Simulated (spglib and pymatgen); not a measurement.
Space group P4/mmm (No. 123); a = 4.376 Å, b = 4.376 Å, c = 5.785 Å, α = 90.00°, β = 90.00°, γ = 90.00°

```csv
atom,site,symmetry,x,y,z
Ba,1a,4/mmm,0.0000,0.0000,0.0000
As,2h,4mm,0.5000,0.5000,0.2753
Pd,2e,mmm.,0.0000,0.5000,0.5000
```

Question: Do the factor-group analysis of the Γ-point phonons.

Answer: Point group 4/mmm, 5 atoms in the primitive cell, 15 modes. Γ = A1g + Eg + 3A2u + B2u + 4Eu. Acoustic: A2u + Eu. IR active: 2A2u + 3Eu. Raman active: A1g + Eg. Silent: B2u. (Labels as in phonopy's character tables, standard setting.)

Structure: Materials Project mp-8237, relaxed with DFT. Analysis: spglib and pymatgen, 0.01 Å.
